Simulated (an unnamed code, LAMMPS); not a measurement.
# A frame of ionic liquid Pyr13+ Br- with water on LiF(100) from 300 K (320 atoms): taking the cell apart, part 2 of 3

Aim: the interaction energy between the two parts of a frame of ionic liquid Pyr13+ Br- with water on LiF(100) from 300 K (320 atoms).

unnamed code; Kohn-Sham DFT, PBE+D4, PAW (set soft_2), plane waves.

The cell: 64 Li, 64 F, 48 C, 6 N, 124 H, 8 O and 6 Br. The network of contacts between molecules at the start is that of the classical potential that made the cell. Only the Γ point is sampled, in a cell whose shortest periodic width is 12 Å. The liquid is relaxed first.

So far. Step 2 (Single point at the start): The r.m.s. force at the start is 0.64 eV/Å. Step 3 (Relaxation): The relaxation converged after 14 steps, 10.3 eV below its start, with a largest force component of 0.072 eV/Å.

## 4. Single point at the relaxed geometry

The electronic structure is read at the final geometry, in a run of its own.

The input, input.yaml:

```yaml
crystal:
  lattice:
    - [16.12, 0.0, 0.0]
    - [0.0, 16.12, 0.0]
    - [0.0, 0.0, 11.89937]
  atoms:
    - { symbol: Li, position: [0.00527, 0.00039, 0.99767] }
    - { symbol: F, position: [0.13038, 0.00106, 0.99851] }
    - { symbol: Li, position: [0.0095, 0.12554, 0.16056] }
    - { symbol: F, position: [0.13232, 0.12638, 0.19481] }
    - { symbol: Li, position: [0.13019, 0.0055, 0.16386] }
    - { symbol: F, position: [0.00576, 0.00214, 0.1703] }
    [... 308 atom lines left out ...]
    - { symbol: Br, position: [0.04269, 0.59065, 0.41433] }
    - { symbol: Br, position: [0.65576, 0.10744, 0.73964] }
    - { symbol: Br, position: [0.14338, 0.08217, 0.72369] }
    - { symbol: Br, position: [0.39278, 0.68638, 0.73928] }
    - { symbol: Br, position: [0.98282, 0.47009, 0.76138] }
    - { symbol: Br, position: [0.65492, 0.52641, 0.53403] }
kpoints:
  mp_grid: { grid: [1, 1, 1] }
hamiltonian:
  xc: pbe
  dispersion: d4
scf:
  occupations: { method: fixed }
output:
  forces: true
  stress: true
  populations: true
  dos:
    method: { smearing: { sigma: 0.08 } }
    de: 0.1
    projected: { site_lists: { Br: [Br], C: [C], F: [F], H: [H], Li: [Li] } }
  eigenvalues: true
  write_density: true
  write_potential: true
  volumetric_format: npy
  elf: true
```

Started as:

```console
dft run input.yaml --threads 8 --pin off --max-ram 15872MiB --backend cpu --events-out ev --progress --plain --runs-dir out
```

Numbers of over 12 decimals in the logs are rounded to 6 here.

The program printed:

```text
[...]
Crystal: 320 atoms, lattice volume = 3092.104 Å³
Basis set: ecut = 420 eV, 60283 PW (Γ), exchange–correlation on 216×216×160 points (8 copies of the dense FFT grid, shifted against one another)
Bands: 858, of which v1, the nominal top of the filled ones, is band 538 counted from 1 (537 counted from 0)
Symmetry: 1 space group operations
[...]
k-points: 1
[...]
SCF iter   1: F=—  HF=-102629.749106 eV  |F-HF|=—  |Δ(HF+E_count)|=         —  Δρ=3.12e-3  dr2=6.37e-1  ethr=1.77e-3  ⟨swp⟩=5.0  Hψ=3019  notcnv=0  defer=314
[...]
SCF iter  10: F=-102629.550301 eV  HF=-102629.550301 eV  |F-HF|=1.19e-8  |Δ(HF+E_count)|=   1.64e-7  Δρ=1.80e-6  dr2=4.92e-8  ethr=9.29e-12  ⟨swp⟩=26.0  Hψ=8910  notcnv=0
SCF 1 converged in 10 iterations: F = -102629.550301 eV  dr2 = 4.92e-8
[...]
SCF converged after 10 iterations
Free energy (F): -102629.550301 eV
[...]
Internal energy: -102629.550301 eV  (E = F + TS)
E sigma→0 (E₀):  -102629.550301 eV
Fermi energy:    0.904958 eV
[...]
--- Forces (eV/Å), atoms counted from 1 ---
  atom   1  Li     0.00158746    -0.00025269    -0.00397431
  atom   2  F     -0.00947709     0.00018939    -0.00006132
  atom   3  Li     0.00078740    -0.01561042     0.00378058
  atom   4  F     -0.01779832     0.01328283    -0.01439902
  atom   5  Li     0.01815213     0.00392651     0.01367379
  atom   6  F     -0.00548032     0.00117060    -0.00009515
  atom   7  Li     0.00703860    -0.01142980     0.01871079
  atom   8  F      0.00418051     0.01018153    -0.00078983
  atom   9  Li    -0.01353471    -0.00221143    -0.00413278
  atom  10  F     -0.00542081     0.00683757    -0.00609823
  atom  11  Li    -0.00401177    -0.00486962    -0.00808908
  atom  12  F     -0.00523971     0.01083849    -0.00006787
  atom  13  Li     0.01942921    -0.01161677     0.01340432
  atom  14  F      0.00433040     0.00584358     0.00249159
[...]
atom 319  Br     0.00754792    -0.00250879     0.00156111
  atom 320  Br    -0.00799589     0.00223101    -0.01345255
  max |Σ_I F_I| component: 2.56e-3 eV/Å
--- Stress (GPa, compression-positive) ---
       -1.718207      -0.151082      -0.050002
       -0.151082      -1.938818       0.020735
       -0.050001       0.020735       0.001945
  P = ⅓ Tr σ = -1.2184 GPa (-12.184 kbar)
--- Band table (eV) ---
[...]
--- Löwdin populations: 320 sites ---
  site symbol       q [e]
     0     Li      2.2056
     1      F      7.7444
     2     Li      2.1993
[...]
319     Br      7.6720
  spilling = 0.008000 (of n_electrons = 1076.000000)
```

The job ended after 1.8 min (8 threads of Intel Xeon at 2.70GHz, shared host; peak memory 6.3 GiB; 13 min of CPU time).

Read from the output:

```
free energy                                      : -102629.5503 eV
free energy per atom                             : -320.7173 eV/atom
SCF cycles                                       : 10
pressure                                         : -1.218 GPa
r.m.s. force component                           : 0.00982 eV/Å
longest force                                    : 0.07733 eV/Å
Fermi energy                                     : 0.905 eV
gap (highest filled to lowest empty level) : 4.194 eV
spilling of the projection                       : 0.008
```

Löwdin charges by element and coordination (they lack the spilled electrons, 0.027 e an atom on average):

```tsv
element	coordination	atoms	mean charge (e)	spread	least	most
Br	all	6	-0.626	0.0222	-0.672	-0.605
Br	0	1	-0.672	0	-0.672	-0.672
Br	1	5	-0.617	0.0091	-0.632	-0.605
C	all	48	-0.265	0.0888	-0.450	-0.156
F	all	64	-0.739	0.0093	-0.746	-0.699
F	4	4	-0.731	0.0184	-0.745	-0.699
F	5	60	-0.740	0.0081	-0.746	-0.703
H	all	124	0.214	0.0613	0.15	0.403
Li	all	64	0.794	0.0127	0.747	0.807
Li	5	60	0.796	0.0112	0.751	0.807
Li	6	4	0.774	0.0158	0.747	0.785
N	all	6	0.118	0.0048	0.114	0.128
O	all	8	-0.721	0.0204	-0.746	-0.686
O	2	5	-0.722	0.0222	-0.746	-0.686
O	3	3	-0.719	0.0168	-0.731	-0.695
```

By region:

```tsv
region	atoms	mean length of the force (eV/Å)
solid	128	0.012
liquid	192	0.014
```

Density of states as counts of states in windows of 1 eV (from the Fermi level), total and the larger projections:

```tsv
from (eV)	to (eV)	total	F p	C p	H s	Br p
-14	-13	12.5	0.0	1.2	3.0	0.0
-13	-12	24.0	0.0	1.9	3.7	0.0
-12	-11	5.8	0.0	0.7	1.1	0.0
-11	-10	18.7	0.0	5.8	5.1	0.0
-10	-9	17.3	0.0	5.4	5.4	0.0
-9	-8	19.0	0.0	9.8	4.3	0.0
-8	-7	30.1	0.2	10.2	8.0	0.1
-7	-6	34.8	0.2	20.2	9.3	0.0
-6	-5	31.5	0.4	19.2	8.8	0.1
-5	-4	154.7	86.8	35.1	16.2	0.3
-4	-3	205.0	141.0	33.4	16.9	0.5
-3	-2	160.6	142.8	6.0	4.3	0.2
-2	-1	13.5	0.5	0.2	0.1	1.1
-1	0	34.1	0.5	0.7	0.4	31.0
0	1	0.9	0.0	0.0	0.0	0.8
1	4	0.0	0.0	0.0	0.0	0.0
4	5	17.3	0.2	2.3	4.9	0.1
```

The curve was stored every 0.10 eV, coarse against its broadening of 0.08 eV, so these counts are rough.

With fixed occupations the program's Fermi level is the highest filled level; weight inside the gap is the broadening of levels at its edges.

Between -26 and -14 eV lie 186 more states.

The stored curve holds about 948 of the 1076 electrons; the rest, give or take the few that broadening carries across the Fermi level, lie in deeper levels below its range.

Not all projections were asked for or kept, so they needn't add up to the total.

The levels nearest the highest filled one (over half full), pooled over k-points and spins:

```tsv
level less the highest filled one (eV)	occupation
-0.203	2
-0.180	2
-0.0907	2
-0.0654	2
-0.005	2
0	2
4.19	0
4.46	0
4.54	0
4.66	0
4.72	0
4.87	0
```

Planar average of the electrostatic potential energy along the normal, with the Fermi level as zero, after a running mean with a triangular window 4 Å wide at its base:

```tsv
height (Å)	potential energy (eV)
0.0	-1.12
0.3	-1.46
0.7	-1.62
1.0	-1.63
1.3	-1.59
1.6	-1.47
2.1	-0.90
2.4	-0.25
2.7	0.48
3.0	1.15
3.4	1.86
3.7	2.08
4.0	2.01
4.3	1.60
4.8	0.59
5.1	-0.11
5.4	-0.68
5.7	-1.07
6.1	-1.34
6.4	-1.34
6.7	-1.25
7.0	-1.12
7.4	-0.88
7.7	-0.69
8.0	-0.48
8.3	-0.22
8.8	0.34
9.1	0.85
9.4	1.43
9.7	1.88
10.1	2.03
10.4	1.80
10.7	1.39
11.0	0.82
11.5	-0.21
11.8	-0.86
```

ELF in the ca plane at fractional y = 0.246, with atoms of Li and F and C and H and N within 0.2 Å of it. It is the smooth field of the valence electrons, not physical close to the nuclei.

Ten even steps from '0' (0.0) to '9' (1.0), each cell a mean:
```
2102677751079996335775344300000001
6520011100046775324776677300000256
6770299400002577521222222001211486
7740022000057862463111220001221267
2101466641048876751049995000000011
8712876774002223310258995000000004
3201577762000000000122210001000001
6630022110013332233100000012100256
6771288300013566655300000000000487
7640033100002477531000000000000367
3101466530000122211000110000000012
8504876862001013565312432000000017
3102677751001125646645776200000002
6520122100157755764248999500001356
6860387200167753563003664100002687
7630132100012346776100000000001467
2102566642000001221036752355300012
8604876874100000100189985899940006
3202677652000013431025654688720002
6530022100000013331001222211000356
6771298300000000000037885200002587
7740022000000000000037997200001467
2101567641000000012100121000000011
9704866872027861013331000000000007
```
Columns run along c (11.9 Å), rows up along a (16.1 Å). Atoms in or near the plane, at fractional coordinates: Li at (0.00, 0.01), F at (0.99, 0.13), Li at (0.16, 0.13), F at (0.17, 0.01), Li at (0.00, 0.25), F at (0.99, 0.38), Li at (0.15, 0.38), F at (0.17, 0.26), Li at (0.00, 0.51), F at (0.00, 0.63), Li at (0.16, 0.63), F at (0.17, 0.50), Li at (0.01, 0.75), F at (0.99, 0.88) and more.

Electrostatic potential energy in the ca plane at fractional y = 0.246, with atoms of Li and F and C and H and N within 0.2 Å of it. With pseudopotentials it is smooth inside the atoms' cores, unlike the true potential.

Ten even steps from '0' (-36 eV) to '9' (7 eV), each cell a mean:
```
6789854799994178886557899999999987
7899877899998755787535889999999997
0298511589999853578888999999998950
4799866899998600058889999999989985
7789986899998764688887469999999998
1269700089999999999987579999999985
5689964699999999999999999999999987
6799877899999998999999999999999997
0188512589999853689999999999999970
4699756799999853589999999999999996
6789976899999887888999999999999987
1379500299999987434788899999999973
5789854799999886000665679999999987
6899877899998742246877328999999996
0398413689998600068999889999999950
4798756899999876788999999999999985
7889866899999999999998899999999998
1379500299999999999984487844899973
5689855799999999999999887877999986
6899877899999999999999999999999997
0288512589999999999999789999999960
4799766899999999999998579999999995
7789976899999999999999999999999998
1269500199999899999999999999999974
```
Columns run along c (11.9 Å; values clipped at the 3rd and 97th percentile), rows up along a (16.1 Å). Atoms in or near the plane, at fractional coordinates: Li at (0.00, 0.01), F at (0.99, 0.13), Li at (0.16, 0.13), F at (0.17, 0.01), Li at (0.00, 0.25), F at (0.99, 0.38), Li at (0.15, 0.38), F at (0.17, 0.26), Li at (0.00, 0.51), F at (0.00, 0.63), Li at (0.16, 0.63), F at (0.17, 0.50), Li at (0.01, 0.75), F at (0.99, 0.88) and more.

Between filled and empty levels lie 4.19 eV at Γ alone; the mesh holds the band edges only if they fold onto it, so the gap at this level can be narrower or closed, while semilocal functionals tend to narrow gaps against experiment. Mean Löwdin charges: Br -0.63, C -0.26, F -0.74, H +0.21, Li +0.79, N +0.12 e (they miss 0.8 % of the electrons, so they add up to more than the cell's charge).

## 5. The lower part alone

The lower part (solid) is solved alone, atoms held, in the same cell.

The input, input.yaml:

```yaml
crystal:
  lattice:
    - [16.12, 0.0, 0.0]
    - [0.0, 16.12, 0.0]
    - [0.0, 0.0, 11.89937]
  atoms:
    - { symbol: Li, position: [0.00527, 0.00039, 0.99767] }
    - { symbol: F, position: [0.13038, 0.00106, 0.99851] }
    - { symbol: Li, position: [0.0095, 0.12554, 0.16056] }
    - { symbol: F, position: [0.13232, 0.12638, 0.19481] }
    - { symbol: Li, position: [0.13019, 0.0055, 0.16386] }
    - { symbol: F, position: [0.00576, 0.00214, 0.1703] }
    [... 116 atom lines left out ...]
    - { symbol: Li, position: [0.75509, 0.8772, 0.1667] }
    - { symbol: F, position: [0.87986, 0.87679, 0.17472] }
    - { symbol: Li, position: [0.8821, 0.75012, 0.16678] }
    - { symbol: F, position: [0.75378, 0.75267, 0.17877] }
    - { symbol: Li, position: [0.88038, 0.87703, 0.00602] }
    - { symbol: F, position: [0.75434, 0.87635, 0.99921] }
kpoints:
  mp_grid: { grid: [1, 1, 1] }
hamiltonian:
  xc: pbe
  dispersion: d4
scf:
  occupations: { method: fermi_dirac, width: 0.05 }
output:
  forces: true
  eigenvalues: true
  write_density: true
  write_potential: true
  volumetric_format: npy
```

The program printed:

```text
[...]
Crystal: 128 atoms, lattice volume = 3092.104 Å³
Basis set: ecut = 420 eV, 60283 PW (Γ), exchange–correlation on 216×216×160 points (8 copies of the dense FFT grid, shifted against one another)
Bands: 448, of which v1, the nominal top of the filled ones, is band 320 counted from 1 (319 counted from 0)
Symmetry: 1 space group operations
[...]
k-points: 1
[...]
SCF iter   1: F=—  HF=-65028.854010 eV  |F-HF|=—  |Δ(HF+E_count)|=         —  Δρ=7.26e-4  dr2=2.58e-2  ethr=1.77e-3  ⟨swp⟩=5.0  Hψ=1730  notcnv=0  defer=105
[...]
SCF iter   7: F=—  HF=-65028.864163 eV  |F-HF|=—  |Δ(HF+E_count)|=   8.08e-7  Δρ=6.32e-6  dr2=7.04e-7  ethr=3.46e-10  ⟨swp⟩=2.0  Hψ=577  notcnv=0  defer=122
SCF iter   8: F=-65028.864163 eV  HF=-65028.864163 eV  |F-HF|=1.29e-8  |Δ(HF+E_count)|=   9.97e-8  Δρ=1.44e-6  dr2=3.59e-8  ethr=1.56e-11  ⟨swp⟩=25.0  Hψ=4610  notcnv=0
SCF 1 converged in 8 iterations: F = -65028.864163 eV  dr2 = 3.59e-8
[...]
WARN: The output density's exchange-correlation potential varies sharply where the density is thin. Do not read a vacuum level from v_tot or v_xc, or from such a field of the output density. On a cell that repeats whose density bears no net charge and no dipole along the vacuum's axis use v_es (v_loc + v_h of the components); [...]
SCF converged after 8 iterations
Free energy (F): -65028.864163 eV
[...]
Internal energy: -65028.864163 eV  (E = F + TS)
E sigma→0 (E₀):  -65028.864163 eV
Fermi energy:    -1.215427 eV
[...]
Σ components = -65028.864163   (vs F -65028.864163, Δ=0.00e0)
--- Forces (eV/Å), atoms counted from 1 ---
  atom   1  Li    -0.02035402    -0.07506631     0.38939611
  atom   2  F     -0.06687452     0.20950390    -0.45317329
  atom   3  Li     0.01768879    -0.03878690     0.23475492
  atom   4  F     -0.10559633    -0.02417109    -0.37681409
[...]
atom 128  F      0.07207237     0.09090807    -0.01618961
  max |Σ_I F_I| component: 2.39e-3 eV/Å
--- Band table (eV) ---
[...]
```

It took 38 s on 8 threads; peak memory 3.8 GiB; 4.2 min of CPU time.

The program notes that the exchange-correlation potential is rough where the density is thin.

## 6. The upper part alone

The upper part (liquid) is solved alone in the same way (parts and shifted cells take a small Fermi–Dirac smearing, in case cut bonds close the gap).

input.yaml, the sections that differ from step 5:

```yaml
crystal:
  lattice:
    - [16.12, 0.0, 0.0]
    - [0.0, 16.12, 0.0]
    - [0.0, 0.0, 11.89937]
  atoms:
    - { symbol: C, position: [0.69029, 0.36725, 0.7574] }
    - { symbol: C, position: [0.77689, 0.37091, 0.70551] }
    - { symbol: C, position: [0.78237, 0.30533, 0.61458] }
    - { symbol: "N", position: [0.85629, 0.30985, 0.53631] }
    - { symbol: C, position: [0.86464, 0.39514, 0.48683] }
    - { symbol: C, position: [0.8435, 0.24563, 0.44287] }
    [... 180 atom lines left out ...]
    - { symbol: Br, position: [0.04269, 0.59065, 0.41433] }
    - { symbol: Br, position: [0.65576, 0.10744, 0.73964] }
    - { symbol: Br, position: [0.14338, 0.08217, 0.72369] }
    - { symbol: Br, position: [0.39278, 0.68638, 0.73928] }
    - { symbol: Br, position: [0.98282, 0.47009, 0.76138] }
    - { symbol: Br, position: [0.65492, 0.52641, 0.53403] }
# kpoints, hamiltonian, scf, output: as in step 5
```

The program printed:

```text
[...]
Crystal: 192 atoms, lattice volume = 3092.104 Å³
Basis set: ecut = 420 eV, 60283 PW (Γ), exchange–correlation on 216×216×160 points (8 copies of the dense FFT grid, shifted against one another)
Bands: 410, of which v1, the nominal top of the filled ones, is band 218 counted from 1 (217 counted from 0)
Symmetry: 1 space group operations
[...]
k-points: 1
[...]
SCF iter   1: F=—  HF=-37594.323148 eV  |F-HF|=—  |Δ(HF+E_count)|=         —  Δρ=3.25e-3  dr2=1.06e0  ethr=1.77e-3  ⟨swp⟩=6.0  Hψ=1991  notcnv=0  defer=110
[...]
SCF iter   9: F=-37594.000372 eV  HF=-37594.000372 eV  |F-HF|=1.39e-8  |Δ(HF+E_count)|=   8.29e-8  Δρ=8.47e-7  dr2=1.44e-8  ethr=2.29e-11  ⟨swp⟩=27.0  Hψ=4094  notcnv=0
SCF 1 converged in 9 iterations: F = -37594.000372 eV  dr2 = 1.44e-8
[...]
SCF converged after 9 iterations
Free energy (F): -37594.000372 eV
[...]
Internal energy: -37594.000372 eV  (E = F + TS)
E sigma→0 (E₀):  -37594.000372 eV
Fermi energy:    0.046722 eV
[...]
--- Forces (eV/Å), atoms counted from 1 ---
  atom   1  C      0.05514642     0.00459940     0.10552681
  atom   2  C     -0.00761393    -0.04171484    -0.02741986
  atom   3  C      0.01420426     0.01286833     0.03784985
  atom   4  N     -0.02038201    -0.02749897    -0.06336173
  atom   5  C     -0.02097829     0.02272454     0.00302454
  atom   6  C      0.00210252     0.01604528     0.03220631
  atom   7  C     -0.02526212    -0.00958528    -0.07272295
  atom   8  C      0.00660973    -0.01175220     0.00266831
  atom   9  C      0.01696747    -0.00095341    -0.02181023
  atom  10  H     -0.01200682     0.02142117     0.00285463
  atom  11  H      0.01705725    -0.01316019     0.00972414
  atom  12  H     -0.01972978    -0.01555696     0.08524791
  atom  13  H      0.02394702     0.03223534    -0.00698879
  atom  14  H      0.00507705    -0.00424543     0.01037501
[...]
atom 191  Br    -0.00807944    -0.00685118     0.03556115
  atom 192  Br    -0.00327285    -0.02750861    -0.07140941
  max |Σ_I F_I| component: 2.03e-4 eV/Å
--- Band table (eV) ---
[...]
```

It took 36 s on 8 threads; peak memory 3.9 GiB.

The whole (-102629.550 eV) less the lower (-65028.864 eV) and the upper part (-37594.000 eV) leaves -6.686 eV.

## 7. Whole cell, r2SCAN+rVV10

The three cells are solved again with another functional, at the same geometry, to see how much of the binding hangs on it.

This step: Kohn-Sham DFT, r2SCAN+rVV10, PAW (set soft_2), plane waves.

The input, input.yaml:

```yaml
crystal:
  lattice:
    - [16.12, 0.0, 0.0]
    - [0.0, 16.12, 0.0]
    - [0.0, 0.0, 11.89937]
  atoms:
    [... the 320 atom lines of step 4 ...]
kpoints:
  mp_grid: { grid: [1, 1, 1] }
hamiltonian:
  xc: r2scan
  dispersion: rvv10
scf:
  occupations: { method: fixed }
output:
  forces: true
```

The program printed:

```text
[...]
Crystal: 320 atoms, lattice volume = 3092.104 Å³
Basis set: ecut = 500 eV, 78591 PW (Γ), exchange–correlation on 540×540×400 points (64 copies of the dense FFT grid, shifted against one another)
Bands: 858, of which v1, the nominal top of the filled ones, is band 538 counted from 1 (537 counted from 0)
Symmetry: 1 space group operations
[...]
k-points: 1
[... 8 lines on functional and potentials left out ...]
rVV10 density: all electrons in the spheres
[...]
SCF iter   1: F=—  HF=-102809.822890 eV  |F-HF|=—  |Δ(HF+E_count)|=         —  Δρ=6.79e-3  dr2=1.73e0  dr2_τ=1.37e1  ethr=1.77e-3  ⟨swp⟩=5.0  Hψ=2672  notcnv=0  defer=318
[...]
SCF iter  10: F=-102809.584775 eV  HF=-102809.584775 eV  |F-HF|=6.84e-9  |Δ(HF+E_count)|=   1.10e-7  Δρ=1.04e-6  dr2=2.67e-8  dr2_τ=3.06e-9  ethr=9.29e-12  ⟨swp⟩=4.0  Hψ=2060  notcnv=0
SCF 1 converged in 10 iterations: F = -102809.584775 eV  dr2 = 2.67e-8
[...]
SCF converged after 10 iterations
Free energy (F): -102809.584775 eV
[...]
Internal energy: -102809.584775 eV  (E = F + TS)
E sigma→0 (E₀):  -102809.584775 eV
Fermi energy:    0.503194 eV
[...]
--- Forces (eV/Å), atoms counted from 1 ---
  atom   1  Li     0.00480116     0.00007536     0.02939281
  atom   2  F     -0.00902084    -0.00858966     0.11911180
  atom   3  Li    -0.00188111    -0.01489792    -0.02622526
  atom   4  F     -0.01932930     0.01075605    -0.14099483
  atom   5  Li     0.02037712     0.00030446    -0.02076985
  atom   6  F     -0.00954014    -0.00482387    -0.12426385
  atom   7  Li     0.00866100    -0.00984111     0.08135194
  atom   8  F     -0.02296364     0.00379910     0.10191228
  atom   9  Li    -0.01261786     0.00165562     0.02845198
  atom  10  F     -0.00152540     0.01615639     0.11428245
  atom  11  Li     0.00526780    -0.00705906    -0.05460610
  atom  12  F     -0.02168670     0.01344688    -0.13308644
  atom  13  Li     0.02269132    -0.00824832    -0.01871339
  atom  14  F      0.00430612     0.01355127    -0.11119159
[...]
atom 319  Br    -0.00727930    -0.00887192     0.04141626
  atom 320  Br    -0.00845344    -0.04820485    -0.04208811
  max |Σ_I F_I| component: 1.86e-3 eV/Å
```

Run time: 5 min. Hardware: 8 threads; peak memory 12 GiB.

The program notes that it cut back its work space to fit the memory limit.

[end of part 2 of 3]

[Logs are printed without paths, hosts, clocks, repeated set-up lines and the standing remarks that a program may print on its own settings, such as how far it seeks lower states.]

[Hosts, paths, dates, database ids (printed as entryN), source tags and the programs' standing remarks are cut or masked in the printed files.]
